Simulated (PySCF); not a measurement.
Gas-phase reaction: SiO + SiF₃ + FO → 2 SiOF₂

Computed with PySCF and rigid-rotor harmonic-oscillator thermochemistry at 1 bar. † marks an energy on the PBE0/def2-TZVP geometry and frequencies; other levels use their own. MP2 and CCSD(T) freeze the core. Open shells (unrestricted): SiF₃ (multiplicity 2), FO (multiplicity 2); the rest are closed-shell singlets. Spin-orbit splitting is ignored; it lowers the true energy and changes the entropy of FO. B3LYP is the form with VWN-RPA correlation. SiOF₂: computed as isolated molecules; such fragments, hydroxides, amides, oligomers or adducts are transient or little studied in the gas. MP2 isn't extrapolated to the basis-set limit. CCSD(T) isn't extrapolated to the basis-set limit. Warning, large T1 diagnostic: SiO (CCSD(T)/def2-TZVPP†).

```
level                ΔH°(298 K), kJ
-------------------  --------------
B3LYP/def2-TZVP†                  ?
CCSD(T)/def2-TZVPP†               ?
HF/def2-TZVP†                     ?
MP2/def2-SVP†                  -792
MP2/def2-TZVPP†                -875
PBE/def2-SVP                   -714
PBE/def2-TZVP†                    ?
PBE0/def2-SVP†                 -722
ωB97M-V/def2-TZVP†             -799
ωB97X-V/def2-TZVP†             -791
```

Fill in the missing entries.


- B3LYP/def2-TZVP†, ΔH°(298 K), kJ: -772
- CCSD(T)/def2-TZVPP†, ΔH°(298 K), kJ: -803
- HF/def2-TZVP†, ΔH°(298 K), kJ: -696
- PBE/def2-TZVP†, ΔH°(298 K), kJ: -760
